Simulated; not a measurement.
# Mg on Rh(100): change of the work function, part 2 of 4

Wanted: Δφ(θ) for Mg/Rh(100), starting from the bridge site.

Plane-wave DFT, PBE, built-in PAW (the session's first sound run).

So far, work function, upper face (eV): step 2 (the clean slab) 5.08.

### Step 3. The covered slab, k-mesh 6×6×1, coverage 0.25 ML

System of this step: Mg/Rh(100). The cell holds 17 atoms: 16 Rh and 1 Mg. Cell: a = 5.374 Å, b = 5.374 Å, c = 26.350 Å, α = 90.0°, β = 90.0°, γ = 90.0°. Vacuum lies along c.

The clean slab as it ended is repeated in the plane and the adsorbate is set on one face; the cell's size fixes the coverage, and the k-mesh shrinks with it to keep the sampling density about even. Adsorbate and upper layers relax, since the dipole depends on the height.

Contents of input.yaml:

```yaml
crystal:
  lattice:
    - [5.374011537, 0.0, 0.0]
    - [0.0, 5.374011537, 0.0]
    - [0.0, 0.0, 26.3503771819]
  atoms:
    - { symbol: Rh, position: [0.25, 0.25, 0.3415510882] }
    - { symbol: Rh, position: [0.0, 0.0, 0.4136563179] }
    - { symbol: Rh, position: [0.25, 0.25, 0.4871731632] }
    - { symbol: Rh, position: [0.0, 0.0, 0.5578645362] }
    - { symbol: Rh, position: [0.25, 0.75, 0.3415510882] }
    - { symbol: Rh, position: [0.0, 0.5, 0.4136563179] }
    - { symbol: Rh, position: [0.25, 0.75, 0.4871731632] }
    - { symbol: Rh, position: [0.0, 0.5, 0.5578645362] }
    - { symbol: Rh, position: [0.75, 0.25, 0.3415510882] }
    - { symbol: Rh, position: [0.5, 0.0, 0.4136563179] }
    - { symbol: Rh, position: [0.75, 0.25, 0.4871731632] }
    - { symbol: Rh, position: [0.5, 0.0, 0.5578645362] }
    - { symbol: Rh, position: [0.75, 0.75, 0.3415510882] }
    - { symbol: Rh, position: [0.5, 0.5, 0.4136563179] }
    - { symbol: Rh, position: [0.75, 0.75, 0.4871731632] }
    - { symbol: Rh, position: [0.5, 0.5, 0.5578645362] }
    - { symbol: Mg, position: [0.25, 0.0, 0.6584489118] }
kpoints:
  mp_grid: { grid: [6, 6, 1] }
hamiltonian:
  xc: pbe
scf:
  occupations: { method: fermi_dirac, width: 0.1 }
  convergence: { dr2_threshold: 1.0e-08 }
efield:
  axis: 3
  dipole_correction: true
  ramp_position: 0.97
  ramp_width: 0.06
relax:
  f_tol: 0.02
  max_steps: 60
  constraints: [{ sites: [0, 1, 4, 5, 8, 9, 12, 13] }]
output:
  bader: true
  dos: { projected: true, e_range: [-8, 4] }
  write_potential: true
  write_density: true
  volumetric_format: npy
  elf: true
```

Run with:

```sh
$ dft run input.yaml --threads 4 --pin off --max-ram 12288MiB --backend cpu --events-out ev --progress --plain --runs-dir out
```

Numbers of over 12 decimals in the logs are rounded to 6 here.

The program printed:

```text
[...]
Crystal: 17 atoms, lattice volume = 760.999 Å³
Basis set: ecut = 420 eV, 14825 PW (Γ), exchange–correlation on 72×72×360 points (8 copies of the dense FFT grid, shifted against one another)
Bands: 170, of which v1, the nominal top of the filled ones, is band 141 counted from 1 (140 counted from 0)
Symmetry: 4 space group operations
[...]
k-points: 16 of 36
[...]
SCF iter   1: F=—  HF=-104361.917320 eV  |F-HF|=—  |Δ(HF+E_count)|=         —  Δρ=7.04e-3  dr2=4.38e0  ethr=1.77e-3  p=0.318 e·Å  D=7.57e-2 V/Å  ΔV_dip=-1.99 eV  dr2_dipole=5.09e-1  V_vac-E_F(+/−)=2.73/4.73 eV  ⟨swp⟩=8.1  Hψ=11377  notcnv=0  defer=39
[...]
SCF iter  12: F=-104361.752619 eV  HF=-104361.752619 eV  |F-HF|=1.96e-9  |Δ(HF+E_count)|=   2.18e-8  Δρ=4.24e-7  dr2=4.26e-9  ethr=3.55e-12  p=0.278 e·Å  D=6.61e-2 V/Å  ΔV_dip=-1.74 eV  dr2_dipole=9.87e-10  V_vac-E_F(+/−)=3.35/5.09 eV  ⟨swp⟩=15.8  Hψ=19974  notcnv=0
SCF 1 converged in 12 iterations: F = -104361.752619 eV  dr2 = 4.26e-9
[...]
relax step   1: F+E_penalty+E_count = -104361.75261878 eV  Δ(F+E_penalty+E_count) = +0.000e0 eV  max|allowed force component| = 1.400e0 eV/Å  Δτ_max = 0.0000 Å  (12 SCF iters, accepted)
[...]
SCF iter   1: F=—  HF=-104362.055778 eV  |F-HF|=—  |Δ(HF+E_count)|=         —  Δρ=3.54e-3  dr2=5.43e-1  ethr=1.61e-4  p=0.278 e·Å  D=6.61e-2 V/Å  ΔV_dip=-1.74 eV  dr2_dipole=5.82e-2  V_vac-E_F(+/−)=3.36/5.10 eV  ⟨swp⟩=1.5  Hψ=8357  notcnv=0  defer=93
[...]
eigensolver tolerance schedule calibrated: the retry pair's looser diagonalisation under-reported the residual by θ = 0.16 (0.13/decade); ethr = c·dr2/N_el runs at the constant in force after the calibration composes with the one it found (an armed cap, an earlier calibration), c = 6.2e-2
[...]
SCF iter   2: F=—  HF=-104362.038307 eV  |F-HF|=—  |Δ(HF+E_count)|=   1.75e-2  Δρ=1.66e-3  dr2=3.97e-2  ethr=1.19e-4  p=0.302 e·Å  D=7.18e-2 V/Å  ΔV_dip=-1.89 eV  dr2_dipole=3.39e-3  V_vac-E_F(+/−)=3.21/5.10 eV  ⟨swp⟩=2.4  Hψ=3673  notcnv=0  defer=93
[...]
SCF iter  11: F=-104362.034451 eV  HF=-104362.034451 eV  |F-HF|=4.89e-8  |Δ(HF+E_count)|=   4.43e-8  Δρ=4.25e-7  dr2=1.76e-9  ethr=2.19e-12  p=0.301 e·Å  D=7.15e-2 V/Å  ΔV_dip=-1.89 eV  dr2_dipole=2.21e-10  V_vac-E_F(+/−)=3.21/5.10 eV  ⟨swp⟩=14.6  Hψ=18672  notcnv=0
SCF 2 converged in 11 iterations: F = -104362.034451 eV  dr2 = 1.76e-9
relax step   2: F+E_penalty+E_count = -104362.03445094 eV  Δ(F+E_penalty+E_count) = -2.818e-1 eV  max|allowed force component| = 1.225e0 eV/Å  Δτ_max = 0.1973 Å  (11 SCF iters, accepted)
SCF iter   1: F=—  HF=-104362.248951 eV  |F-HF|=—  |Δ(HF+E_count)|=         —  Δρ=4.46e-3  dr2=6.75e-1  ethr=1.76e-3  p=0.301 e·Å  D=7.15e-2 V/Å  ΔV_dip=-1.89 eV  dr2_dipole=4.34e-2  V_vac-E_F(+/−)=3.23/5.11 eV  ⟨swp⟩=4.9  Hψ=5489  notcnv=0  defer=93
[...]
SCF iter  11: F=-104362.227472 eV  HF=-104362.227472 eV  |F-HF|=1.54e-8  |Δ(HF+E_count)|=   3.35e-8  Δρ=3.83e-7  dr2=2.00e-9  ethr=3.55e-12  p=0.320 e·Å  D=7.61e-2 V/Å  ΔV_dip=-2.01 eV  dr2_dipole=1.61e-11  V_vac-E_F(+/−)=3.10/5.10 eV  ⟨swp⟩=14.9  Hψ=19266  notcnv=0
SCF 3 converged in 11 iterations: F = -104362.227472 eV  dr2 = 2.00e-9
relax step   3: F+E_penalty+E_count = -104362.22747189 eV  Δ(F+E_penalty+E_count) = -1.930e-1 eV  max|allowed force component| = 4.793e-1 eV/Å  Δτ_max = 0.1949 Å  (11 SCF iters, accepted)
[...]
relax step   4: F+E_penalty+E_count = -104362.27158443 eV  Δ(F+E_penalty+E_count) = -4.411e-2 eV  max|allowed force component| = 2.461e-1 eV/Å  Δτ_max = 0.1949 Å  (11 SCF iters, accepted)
SCF iter   1: F=—  HF=-104362.277720 eV  |F-HF|=—  |Δ(HF+E_count)|=         —  Δρ=8.12e-4  dr2=1.67e-2  ethr=1.32e-5  p=0.325 e·Å  D=7.73e-2 V/Å  ΔV_dip=-2.04 eV  dr2_dipole=1.82e-3  V_vac-E_F(+/−)=3.06/5.10 eV  ⟨swp⟩=3.2  Hψ=5535  notcnv=0  defer=99
[...]
SCF iter   9: F=-104362.276505 eV  HF=-104362.276505 eV  |F-HF|=3.05e-8  |Δ(HF+E_count)|=   8.33e-8  Δρ=4.42e-7  dr2=2.67e-9  ethr=3.55e-12  p=0.324 e·Å  D=7.71e-2 V/Å  ΔV_dip=-2.03 eV  dr2_dipole=1.31e-11  V_vac-E_F(+/−)=3.07/5.10 eV  ⟨swp⟩=9.3  Hψ=17452  notcnv=0
SCF 5 converged in 9 iterations: F = -104362.276505 eV  dr2 = 2.67e-9
relax step   5: F+E_penalty+E_count = -104362.27650529 eV  Δ(F+E_penalty+E_count) = -4.921e-3 eV  max|allowed force component| = 1.076e-2 eV/Å  Δτ_max = 0.0345 Å  (9 SCF iters, accepted)
NSCF: frozen V_eff on 16 k-points
[...]
SCF converged after 9 iterations
Free energy (F): -104362.276505 eV
[...]
Internal energy: -104361.277269 eV  (E = F + TS)
E sigma→0 (E₀):  -104361.776887 eV
Entropy (-TS):   -0.999236 eV (-58.779 meV/atom)
Fermi energy:    3.849825 eV
Dipole field:    D = 0.077060 V/Å  (p = 0.324079 e·Å, saw-weighted, corrected)
Work function:   Φ+ = 3.0707 eV   Φ− = 5.1013 eV
[...]
--- Forces (eV/Å), atoms counted from 1 ---
  atom   1  Rh     0.00000000    -0.00259729     0.29416438
  atom   2  Rh     0.01990374     0.00000000    -0.18184211
  atom   3  Rh     0.00000000    -0.00152164     0.00734012
  atom   4  Rh     0.00362069     0.00000000    -0.00143794
  atom   5  Rh     0.00000000     0.00259729     0.29416438
  atom   6  Rh     0.04417132     0.00000000    -0.40435004
  atom   7  Rh     0.00000000     0.00152164     0.00734012
  atom   8  Rh     0.00064133     0.00000000     0.00412651
  atom   9  Rh     0.00000000    -0.00111225     0.28590020
  atom  10  Rh    -0.01990374     0.00000000    -0.18184211
  atom  11  Rh     0.00000000     0.00735051    -0.00928017
  atom  12  Rh    -0.00362069     0.00000000    -0.00143794
  atom  13  Rh     0.00000000     0.00111225     0.28590020
  atom  14  Rh    -0.04417132     0.00000000    -0.40435004
  atom  15  Rh     0.00000000    -0.00735051    -0.00928017
  atom  16  Rh    -0.00064133     0.00000000     0.00412651
  atom  17  Mg     0.00000000     0.00000000     0.01075786
  max |Σ_I F_I| component: 2.38e-7 eV/Å
--- Band table (eV; the first three rows and the last of 16) ---
  k-point 0: bands = [... 137 lower, 3.8426, 4.0622, 4.1393, 4.2720, 4.2754, 4.2966, 4.2974, 4.3165, ... 25 higher]
  k-point 1: bands = [... 137 lower, 3.9593, 3.9890, 4.0332, 4.0969, 4.1352, 4.1581, 4.1977, 4.3382, ... 25 higher]
  k-point 2: bands = [... 137 lower, 3.6538, 3.7384, 3.8773, 3.9048, 3.9128, 3.9414, 4.1703, 4.1923, ... 25 higher]
  k-point 15: bands = [... 137 lower, 2.9079, 2.9092, 2.9149, 3.3170, 3.4581, 3.5031, 3.5049, 3.5295, ... 25 higher]
--- Relaxed structure (5 steps of the walk, 5 accepted, 0 SCFs on fresh bases) ---
  F+E_penalty+E_count = -104362.27650529 eV   max|allowed force component| = 1.076e-2 eV/Å
  atoms:
    - { symbol: Rh, position: [0.25, 0.25, 0.341551] }
    - { symbol: Rh, position: [0.0, 0.0, 0.4136563179] }
    - { symbol: Rh, position: [0.25, 0.251449, 0.487709] }
    - { symbol: Rh, position: [-0.00553382, 0.0, 0.557095] }
    - { symbol: Rh, position: [0.25, 0.75, 0.341551] }
    - { symbol: Rh, position: [0.0, 0.5, 0.4136563179] }
    - { symbol: Rh, position: [0.25, 0.748551, 0.487709] }
    - { symbol: Rh, position: [0.00207111, 0.5, 0.559968] }
    - { symbol: Rh, position: [0.75, 0.25, 0.341551] }
    - { symbol: Rh, position: [0.5, 0.0, 0.4136563179] }
    - { symbol: Rh, position: [0.75, 0.254005, 0.487429] }
    - { symbol: Rh, position: [0.505534, 0.0, 0.557095] }
    - { symbol: Rh, position: [0.75, 0.75, 0.341551] }
    - { symbol: Rh, position: [0.5, 0.5, 0.4136563179] }
    - { symbol: Rh, position: [0.75, 0.745995, 0.487429] }
    - { symbol: Rh, position: [0.497929, 0.5, 0.559968] }
    - { symbol: Mg, position: [0.25, 0.0, 0.637479] }
--- Bader charges: 17 sites ---
  site symbol  charge [e]  shift [e]
     0     Rh     -0.0398     0.0001
     1     Rh      0.0370     0.0001
     2     Rh      0.0322     0.0001
     3     Rh     -0.4462     0.0003
     4     Rh     -0.0398     0.0001
     5     Rh      0.0368     0.0001
     6     Rh      0.0322     0.0001
     7     Rh     -0.1112     0.0001
     8     Rh     -0.0390     0.0001
     9     Rh      0.0370     0.0001
    10     Rh      0.0228     0.0001
    11     Rh     -0.4462     0.0003
    12     Rh     -0.0390     0.0001
    13     Rh      0.0368     0.0001
    14     Rh      0.0228     0.0001
    15     Rh     -0.1112     0.0001
    16     Mg      1.0149     0.0009
  estimated error of the sums over rays = 4.1e-4 e
```

Run time: 5.3 min. Hardware: 4 threads of Arm Neoverse V2, shared host; peak memory 3.7 GiB; 21 min of CPU time.

Relaxation path:

```
step  energy less that of the first step (eV)  largest force component (eV/Å)
   1                                   0.0000                          1.4003
   2                                  -0.2818                          1.2250
   3                                  -0.4749                          0.4793
   4                                  -0.5190                          0.2461
   5                                  -0.5239                          0.0108
```

The run keeps the 4 symmetry operations that it works with, so distortions that break them were not tested.

The atoms that moved most (Å):

```
atom      dx      dy      dz  length
Mg17   0.000   0.000  -0.553   0.553
Rh16  -0.011   0.000   0.055   0.057
 Rh8   0.011   0.000   0.055   0.057
Rh12   0.030   0.000  -0.020   0.036
 Rh4  -0.030   0.000  -0.020   0.036
Rh11   0.000   0.022   0.007   0.023
Rh15   0.000  -0.022   0.007   0.023
 Rh7   0.000  -0.008   0.014   0.016
```

The relaxed structure:

```xyz
17
Lattice="5.3740 0.0000 0.0000 0.0000 5.3740 0.0000 0.0000 0.0000 26.3504" Properties=species:S:1:pos:R:3
Rh    1.3435    1.3435    9.0000
Rh    0.0000    0.0000   10.9000
Rh    1.3435    1.3513   12.8513
Rh   -0.0297    0.0000   14.6797
Rh    1.3435    4.0305    9.0000
Rh    0.0000    2.6870   10.9000
Rh    1.3435    4.0227   12.8513
Rh    0.0111    2.6870   14.7554
Rh    4.0305    1.3435    9.0000
Rh    2.6870    0.0000   10.9000
Rh    4.0305    1.3650   12.8439
Rh    2.7167    0.0000   14.6797
Rh    4.0305    4.0305    9.0000
Rh    2.6870    2.6870   10.9000
Rh    4.0305    4.0090   12.8439
Rh    2.6759    2.6870   14.7554
Mg    1.3435    0.0000   16.7978
```

Numbers from this step:

- energy at zero smearing: -104361.7769 eV
- work function, upper face: 3.071 eV
- work function, lower face: 5.101 eV
- dipole along the normal: 0.3241 e·Å
- step between the vacuum levels: -2.031 eV

Running mean over 1.9 Å of the planar mean; the ramp of the sawtooth is left out. Electron's electrostatic potential energy less the Fermi level against z:

z (Å), electron's electrostatic potential energy less the Fermi level (eV) and a bar from the least value:
```
      3.5        5.1 ##############################
      4.0        5.1 ##############################
      4.5        5.1 ##############################
      5.0        5.1 ##############################
      5.5        5.1 ##############################
      6.0        5.1 ##############################
      6.5        4.9 ##############################
      7.0        4.4 #############################
      7.5        2.2 #########################
      8.0       -3.6 ################
      8.5       -9.8 ######
      9.0      -12.4 ##
      9.5      -12.8 #
     10.0      -13.0 #
     10.5      -13.0 #
     11.0      -13.0 #
     11.5      -12.7 #
     12.0      -12.6 #
     12.5      -12.9 #
     13.0      -13.2 
     13.5      -13.4 
     14.0      -13.3 
     14.5      -12.9 #
     15.0      -11.6 ###
     15.5       -7.3 ##########
     16.0       -2.0 ###################
     16.5        0.6 #######################
     17.0        0.9 #######################
     17.5        1.2 ########################
     18.0        2.1 #########################
     18.5        2.7 ##########################
     19.0        2.9 ##########################
     19.5        3.0 ###########################
     20.0        3.1 ###########################
     20.5        3.1 ###########################
     21.0        3.1 ###########################
     21.5        3.1 ###########################
     22.0        3.1 ###########################
     22.5        3.1 ###########################
     23.0        3.1 ###########################
```

The density of states has structure finer than the step of the table below, so its rows give means over 0.25 eV, whole bins alone (the curve runs from -8 to 1.98 eV). Peaks (eV: height): -2.680: 47.7, -2.590: 65.4, -2.410: 50.4, -2.140: 42.8, -1.500: 45.1, 0.090: 46.3, 0.630: 46.9.

Table of density of states by energy, zero at the Fermi level; means over each step:

energy (eV), density of states (states/eV a cell) and a bar:
```
    -7.50        0.0 
    -7.25        0.1 
    -7.00        1.1 #
    -6.75        1.1 #
    -6.50        1.2 #
    -6.25        1.3 #
    -6.00        1.7 #
    -5.75        5.3 ####
    -5.50       15.3 ############
    -5.25       24.1 ####################
    -5.00       26.4 #####################
    -4.75       22.1 ##################
    -4.50       23.4 ###################
    -4.25       24.0 ###################
    -4.00       23.1 ###################
    -3.75       21.5 #################
    -3.50       17.9 ###############
    -3.25       21.1 #################
    -3.00       23.1 ###################
    -2.75       29.3 ########################
    -2.50       36.9 ##############################
    -2.25       31.6 ##########################
    -2.00       19.0 ###############
    -1.75       25.6 #####################
    -1.50       32.8 ###########################
    -1.25       23.3 ###################
    -1.00       28.6 #######################
    -0.75       28.5 #######################
    -0.50       26.7 ######################
    -0.25       28.9 #######################
     0.00       33.4 ###########################
     0.25       24.0 ###################
     0.50       31.2 #########################
     0.75       22.2 ##################
     1.00        8.2 #######
     1.25        6.0 #####
     1.50        7.5 ######
     1.75        5.2 ####
```

Projected DOS per atom over height of the atomic layer and energy from the Fermi level. Layers: Rh4 Rh4 Rh4 Rh4 Mg from below.

Ten even steps from '_' (0.00 states/eV) to '@' (2.49 states/eV), each cell a mean:
```
..__....__
........__
--------..
**####++::
@@****%%..
%%++==##__
##++**%%__
@@++++%%..
##----**..
%%****@@..
**######..
==++++++..
========__
********__
==****==__
::%%@@--__
..++**..__
__________
__________
__________
__________
__________
```
Columns: height of the atomic layer (Å) from 9 to 16.8 (not evenly spaced); rows upwards: energy from the Fermi level (eV) from -7.96 to 1.95.

ELF in the ca plane at fractional y = 0.000, with atoms of Rh and Mg within 0.2 Å of it. It is the smooth field of the valence electrons, not physical close to the nuclei.

Ten even steps from '0' (0.00) to '9' (0.89), each cell a mean:
```
12222226887422222588853356666532100000000000
12222223564222222356532233322100000000000000
22332222222232222223322211100000000000000000
22332222222232223222322211000000000000000000
22222222343222222234422222211000000000000000
12222224776322222478742344544321000000000000
12222236888522222588863455677753210000000000
12222226887422222478754421247886421000000000
12222223564222222346533122114998642000000000
22332222232232222222332143412899752100000000
22332222222232223222342242412899753100000000
22222222343222222234332134313899742100000000
12222224776322222367643211026997531000000000
12222236888522222588864443468875310000000000
```
Columns run along c (16.0 Å, from fractional 0.30 to 0.90 of the cell), rows up along a (5.4 Å). Atoms in or near the plane, at fractional coordinates: Rh at (0.41, 0.00), Rh at (0.56, 0.99), Rh at (0.41, 0.50), Rh at (0.56, 0.51), Mg at (0.64, 0.25).

Valence density in the ca plane at fractional y = 0.000, with atoms of Rh and Mg within 0.2 Å of it. It is the smooth field of the valence electrons, not physical close to the nuclei.

Ten steps, logarithmic in the rise over the least value, from '0' (0 e/Å³) to '9' (24 e/Å³), each cell a mean:
```
00001125787411112478752100000000000000000000
00111123554211111356531000000000000000000000
00111111222111111123210000000000000000000000
00111111221111111122210000000000000000000000
00111112443211111234421000000000000000000000
00011124676311112467642000000000000000000000
00001126887421112578852100000000000000000000
00001125787411112478752100000000000000000000
00111123564211111245531134200000000000000000
00111111222111111122211379610000000000000000
00111111221111111112111489720000000000000000
00111112343211111234321257410000000000000000
00011124676311112367642111000000000000000000
00001126887421112578852100000000000000000000
```
Columns run along c (16.0 Å, from fractional 0.30 to 0.90 of the cell), rows up along a (5.4 Å). Atoms in or near the plane, at fractional coordinates: Rh at (0.41, 0.00), Rh at (0.56, 0.99), Rh at (0.41, 0.50), Rh at (0.56, 0.51), Mg at (0.64, 0.25).

Electrostatic potential energy in the ca plane at fractional y = 0.000, with atoms of Rh and Mg within 0.2 Å of it. With pseudopotentials it is smooth inside the atoms' cores, unlike the true potential.

Ten even steps from '0' (-78 eV) to '9' (8 eV), each cell a mean:
```
99999984001699999510058999999999999999999999
99999997435899999853479999999999999999999999
99999999888999999988899999999999999999999999
99999999999999999999999999999999999999999999
99999998767999999876789999999999999999999999
99999985213799999720269999999999999999999999
99999983001599998500048999999999999999999999
99999984001699999610158998999999999999999999
99999997435899999854589876789999999999999999
99999999888999999998899721479999999999999999
99999999999999999999998610378999999999999999
99999998767999999977789853689999999999999999
99999985213799999731268988899999999999999999
99999983000599999500048999999999999999999999
```
Columns run along c (16.0 Å, from fractional 0.30 to 0.90 of the cell; values clipped at the 3rd and 97th percentile), rows up along a (5.4 Å). Atoms in or near the plane, at fractional coordinates: Rh at (0.41, 0.00), Rh at (0.56, 0.99), Rh at (0.41, 0.50), Rh at (0.56, 0.51), Mg at (0.64, 0.25).

The relaxation took 5 steps and lowered the energy by 0.52 eV; the largest force on the free atoms ends at 0.011 eV/Å.

By hand: a sheet of dipoles makes a step −p/(ε₀A) in the electron's potential. With e/ε₀ = 180.95 V·Å, p = 0.3241 e·Å and A = 28.88 Å², that is −180.95 × (0.3241) / 28.88 = -2.031 eV, and the two vacuum levels of the run differ by -2.031 eV.

The covered face has 3.07 eV, -2.01 eV against the clean one; the bare back face has moved by +0.02 eV, a measure of how thin the slab is.

(Continued in part 3 of 4.)

[Logs are printed without paths, hosts, clocks, repeated set-up lines and the standing remarks that a program may print on its own settings, such as how far it seeks lower states.]

[Hosts, paths, dates, database ids (printed as entryN), source tags and the programs' standing remarks are cut or masked in the printed files.]

[Maps of the electrostatic potential energy from the program leave out the sawtooth potential of an applied field or a dipole correction, so their vacuum need not be flat; planar profiles and work functions include it.]

[The density of states shown here was stored with 400 of the rows of the run's finer table, so its peaks can read low, often by over a quarter, or be missed, and its means over a window can be off by a tenth or more.]
